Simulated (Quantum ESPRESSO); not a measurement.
Field gradients of BeF2 from a PBE PAW density (pw.x of a modified build of Quantum ESPRESSO, JTH datasets) with the all-electron reconstruction of Petrilli and co-workers. The input of pw.x:

```
&CONTROL
  calculation = 'scf'
  prefix = 'x'
  pseudo_dir = './pseudo'
  outdir = './out'
  tprnfor = .true.
/
&SYSTEM
  ibrav = 0
  nat = 9
  ntyp = 2
  ecutwfc = 45
  ecutrho = 180
  occupations = 'fixed'
  nbnd = 31
/
&ELECTRONS
  conv_thr = 1e-11
/
ATOMIC_SPECIES
Be 9.012 Be.GGA_PBE-JTH.UPF
F 18.998 F.GGA_PBE-JTH.UPF
CELL_PARAMETERS angstrom
    4.913690299224     0.000000000000     0.000000000000
   -2.456845149612     4.255380625457     0.000000000000
    0.000000000000     0.000000000000     5.225693200000
ATOMIC_POSITIONS crystal
Be     0.000000000000     0.500000000000     0.666667000000
Be     0.500000000000    -0.000000000000     0.000000333333
Be     0.500000000000     0.500000000000     0.333333666667
F      0.791634606950     0.583269213900     0.500000333333
F      0.208365393050     0.791634606950     0.833333666667
F      0.416730786100     0.208365393050     0.166667000000
F      0.208365393050     0.416730786100     0.500000333333
F      0.791634606950     0.208365393050     0.833333666667
F      0.583269213900     0.791634606950     0.166667000000
K_POINTS automatic
5 5 4 0 0 0
```
The cell was made here from a computed Materials Project entry: strained by -2 % along the unique axis and by +1 % across it, atoms relaxed (PBE without dispersion, pw.x of Quantum ESPRESSO, symmetry kept). The parent is BeF2 in P6₂22; whether this form has been observed was not checked. Stability against distortions was not tested.

Vzz is the sum of three terms, each taken along its main axis: the smooth valence density, the ions (nucleus and frozen core) with the augmentation charges of all other spheres, and the all-electron minus smooth density in the atom's own sphere. The split hangs on the datasets.  Cores are frozen. Against all-electron runs on small test molecules, this scheme's |Vzz| missed by −6 to +4 % (−29 % in KF) on F.

```json
[
 {"site": "F (atoms 4, 5, 6, 7, 8, 9)", "smooth valence density": "-0.347", "ions and other spheres": "0.556", "own sphere": "…", "Vzz (a.u.)": "…"}
]
```

Q: What belongs in the gaps?

A: 
- F (atoms 4, 5, 6, 7, 8, 9), own sphere: 0.943
- F (atoms 4, 5, 6, 7, 8, 9), Vzz (a.u.): 1.152
